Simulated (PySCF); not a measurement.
Gas-phase reaction: 3 GaH2Cl ⇌ 2 GaH + GaCl3 + 4 H

Method: PySCF energies plus ideal-gas RRHO corrections (1 bar). † marks an energy on the PBE0/def2-TZVP geometry and frequencies; other levels use their own. 6-31G* has spherical d functions here. Open shells (unrestricted): H (multiplicity 2); the rest are closed-shell singlets. Ga: all electrons, no relativistic terms. GaH2Cl, GaH: computed as isolated molecules; such fragments, hydroxides, amides, oligomers or adducts are transient or little studied in the gas.

HF/6-31G* gives ΔH°(298 K) = 846 kJ.

Question: What do PBE/def2-SVP, PBE/def2-TZVP†, PBE0/def2-SVP† give?

Answer: PBE/def2-SVP: 1018 kJ; PBE/def2-TZVP†: 1018 kJ; PBE0/def2-SVP†: 1038 kJ. For scale, ΔH°(298 K) is 846 kJ at this level, 1054 kJ at ωB97M-V/def2-TZVP†, and runs from 846 to 1162 kJ over the 20 levels computed († marks an energy on the PBE0/def2-TZVP geometry).
